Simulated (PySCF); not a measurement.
Gas-phase reaction: 2 AgCl = Ag2 + Cl2

Computed with PySCF and rigid-rotor harmonic-oscillator thermochemistry at 1 bar. † marks an energy on the PBE0/def2-TZVP geometry and frequencies; other levels use their own. MP2 freezes the core. All species are closed-shell singlets. Ag: scalar-relativistic def2 core potential, no spin-orbit coupling. MP2 isn't extrapolated to the basis-set limit; its ΔH°(298 K) is 227.8 kJ in def2-SVP and 208.6 kJ in def2-TZVPP. The harmonic model lacks anharmonicity and excited electronic states, which grow with temperature; levels with a mode under 35 cm⁻¹ are left out.

```csv
level,"ΔE electronic, kJ","ΔH°(298 K), kJ","ΔS°(298 K), J/K","ΔG°(2000 K), kJ"
BLYP/def2-TZVP†,159,159,-12,184
HF/def2-TZVP†,293,294,-12,318
MP2/def2-SVP†,227,228,-12,252
PBE/def2-SVP,192,192,-10,213
PBE/def2-TZVP†,163,164,-12,189
PBE0/def2-QZVP†,204,204,-12,229
PBE0/def2-TZVP,197,197,-12,222
r2SCAN/def2-TZVP†,199,200,-12,225
ωB97M-V/def2-TZVP†,228,228,-12,253
ωB97X-V/def2-TZVP†,239,240,-12,264
```
ΔH° is lowest at BLYP/def2-TZVP† and highest at HF/def2-TZVP†. No reference value is set beside these.
